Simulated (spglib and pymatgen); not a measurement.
# HoZnSn in P6₃/mmc

Space group P6₃/mmc (No. 194); a = 4.4394 Å, b = 4.4394 Å, c = 15.9795 Å, α = 90.00°, β = 90.00°, γ = 120.00°

| atom | site | symmetry | x | y | z |
|---|---|---|---|---|---|
| Ho | 2b | -6m2 | 0.0000 | 0.0000 | 0.2500 |
| Ho | 2a | -3m. | 0.0000 | 0.0000 | 0.0000 |
| Zn | 4f | 3m. | 0.3333 | 0.6667 | 0.1627 |
| Sn | 4f | 3m. | 0.6667 | 0.3333 | 0.1138 |

Question: How many optical modes are there at Γ, of which symmetry, and which show in IR and Raman spectra?

Answer: Point group 6/mmm, 12 atoms in the primitive cell, 36 modes. Γ = 2A1g + 3B1g + 2E1g + 3E2g + 4A2u + 3B2u + 4E1u + 3E2u. Acoustic: A2u + E1u. IR active: 3A2u + 3E1u. Raman active: 2A1g + 2E1g + 3E2g. Silent: 3B1g + 3B2u + 3E2u. (Labels as in phonopy's character tables, standard setting.)

Coordinates from mp-1212106 of the Materials Project (computed, not measured). Worked out with spglib and pymatgen to 0.01 Å.
